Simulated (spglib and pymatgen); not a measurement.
Space group Fdd2 (No. 43); a = 6.7942 Å, b = 28.0943 Å, c = 7.1611 Å, α = 90.00°, β = 90.00°, γ = 90.00°

| atom | site | symmetry | x | y | z |
|---|---|---|---|---|---|
| V | 16b | 1 | 0.0508 | 0.3403 | 0.2002 |
| Te | 16b | 1 | 0.1854 | 0.0474 | 0.4936 |
| O | 16b | 1 | 0.0214 | 0.1949 | 0.4909 |
| O | 8a | ..2 | 0.0000 | 0.0000 | 0.5755 |
| O | 16b | 1 | 0.2468 | 0.1537 | 0.7453 |
| O | 16b | 1 | 0.1441 | 0.0467 | 0.0891 |
| O | 16b | 1 | 0.2126 | 0.1422 | 0.1272 |

### Question
How many optical modes are there at Γ, of which symmetry, and which show in IR and Raman spectra?

### Answer
Point group mm2, 26 atoms in the primitive cell, 78 modes. Γ = 19A1 + 19A2 + 20B1 + 20B2. Acoustic: A1 + B1 + B2. IR active: 18A1 + 19B1 + 19B2. Raman active: 18A1 + 19A2 + 19B1 + 19B2. Silent: none. (Labels as in phonopy's character tables, standard setting.)…

### Question
State what symmetry allows for the dielectric, piezoelectric and elastic tensors.

### Answer
| Quantity | Result |
|---|---|
| Point group | mm2 |
| Centre of inversion | no |
| Chiral (Sohncke) group | no |
| Spontaneous polarisation | allowed, components z |
| Dielectric tensor | 3 independent; non-zero ε11, ε22, ε33 |
| Piezoelectric tensor | 5 independent; non-zero d15, d24, d31, d32, d33 |
| Elastic tensor | 9 independent; non-zero C11, C12, C13, C22, C23, C33, C44, C55, C66 |

(Cartesian frame: a along x, b in the xy plane; Voigt indices.)

Coordinates from mp-556295 of the Materials Project (computed, not measured). Worked out with spglib and pymatgen to 0.01 Å.
